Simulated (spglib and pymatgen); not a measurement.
```cif
data_B8Ce4Ni10
_chemical_formula_sum 'Ce4 Ni10 B8'
_space_group_name_H-M_alt 'C2/m'
_space_group_IT_number 12
_space_group_name_Hall '-C 2y'
_cell_length_a 9.70348
_cell_length_b 5.08973
_cell_length_c 6.65635
_cell_angle_alpha 90.000
_cell_angle_beta 125.176
_cell_angle_gamma 90.000
loop_
_atom_site_label
_atom_site_type_symbol
_atom_site_symmetry_multiplicity
_atom_site_Wyckoff_symbol
_atom_site_fract_x
_atom_site_fract_y
_atom_site_fract_z
_atom_site_occupancy
Ce1 Ce 4 i 0.27076 0.00000 0.34700 1
Ni1 Ni 8 j 0.42538 0.24501 0.12995 1
Ni2 Ni 2 c 0.50000 0.50000 0.50000 1
B1 B 4 i 0.27852 0.50000 0.16191 1
B2 B 4 i 0.09968 0.50000 0.14460 1
```

Question: Compute the powder pattern for Cu Kα radiation (λ = 1.54184 Å).

Answer: Simulated powder pattern, Cu Kα, λ = 1.54184 Å (kinematic, ideal powder, no thermal factors, no anomalous dispersion; the 30 strongest lines at most, above 1 %, up to 2θ = 90°):

```csv
2θ (°),I/Imax (%),hkl
22.06,50,(-1 1 1)
30.31,78,(111)
32.95,100,(-3 1 1)
33.06,35,(-1 1 2)
34.84,61,(201)
35.52,57,(-3 1 2)
37.72,44,(-4 0 2)
38.33,29,(-4 0 1)
38.37,17,(310)
39.08,85,(021)
41.11,83,(-2 0 3)
42.19,61,(220)
44.67,49,(112)
44.99,79,(-2 2 2)
50.44,11,(202)
53.11,12,(-5 1 1)
57.75,16,(-4 2 3)
59.06,24,(420)
61.70,15,(-5 1 4)
61.83,18,(-3 3 1)
62.93,19,(023)
65.18,11,(-1 1 4)
69.12,14,(-6 2 2)
69.37,12,(-2 2 4)
69.69,20,(421)
69.75,18,(-6 2 3)
69.88,13,(132)
74.58,16,(040)
81.66,14,(-4 2 5)
88.89,17,(-2 4 3)
```

The structure is the DFT-relaxed one (GGA, GGA+U or r2SCAN) of Materials Project entry mp-1095458. (spglib and pymatgen; tolerance 0.01 Å.)
